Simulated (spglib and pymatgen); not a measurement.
Here is the system:

```xyz
4
Lattice="1.9004 1.0972 6.2090 -1.9004 1.0972 6.2090 0.0000 -2.1944 6.2090" Properties=species:S:1:pos:R:3 pbc="T T T"
Y      0.0000     0.0000     9.3135
Sc     1.9004     1.0972     6.2090
S      0.0000     0.0000     4.7517
S      0.0000     0.0000    13.8753
```

### Question
Determine the space group and list the independent atoms.

### Answer
Trigonal, point group -3m, Pearson symbol hR4; the primitive cell holds 4 atoms. Sites, in one of the equivalent choices of origin:

Space group R-3m, hexagonal axes (No. 166); a = 3.8008 Å, b = 3.8008 Å, c = 18.6270 Å, α = 90.00°, β = 90.00°, γ = 120.00°

```tsv
atom	site	symmetry	x	y	z
Y	3b	-3m	0.0000	0.0000	0.5000
Sc	3a	-3m	0.0000	0.0000	0.0000
S	6c	3m	0.0000	0.0000	0.2551
```

Structure: Materials Project mp-1215915, relaxed with DFT. (spglib and pymatgen; tolerance 0.01 Å.)
